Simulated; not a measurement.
Volume per atom (Å³) in related cells

A. WSi2 (P6₂22), a model cell or one not matched here to a measured phase
B. WSi2 (I4/mmm)

Plane-wave PAW calculations with the program, its default PAW set. Each column's cells are at rest at that level; cells on a host keep its relaxed lattice. Cells are local rest points, mostly with their start's symmetry.

```json
[
 {"system": "A", "PBE": "13.62"},
 {"system": "B", "PBE": "13.67"}
]
```

With PBE the value of B exceeds that of A by 0.05 Å³.
